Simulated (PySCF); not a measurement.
Gas-phase reaction: H₃SiSiCl₃ + 5 CH₃CCl₃ = 2 (CH₃)₃SiCl + 4 CCl₄

Energies from PySCF, thermal terms from the rigid-rotor harmonic-oscillator model, ideal gas at 1 bar. † marks an energy on the PBE0/def2-TZVP geometry and frequencies. MP2 freezes the core. All species are closed-shell singlets. B3LYP is the form with VWN-RPA correlation. H₃SiSiCl₃: computed as isolated molecules; such fragments, hydroxides, amides, oligomers or adducts are transient or little studied in the gas. MP2 isn't extrapolated to the basis-set limit.

B3LYP/def2-TZVP† gives ΔH°(298 K) = 97 kJ.

Task: What do MP2/def2-SVP†, HF/def2-TZVP†, r2SCAN/def2-TZVP† give?

Result: MP2/def2-SVP†: 160 kJ; HF/def2-TZVP†: 151 kJ; r2SCAN/def2-TZVP†: 96 kJ. For scale, ΔH°(298 K) is 97 kJ at this level, 89 kJ at ωB97M-V/def2-TZVP†, and runs from 84 to 372 kJ over the 18 levels computed.
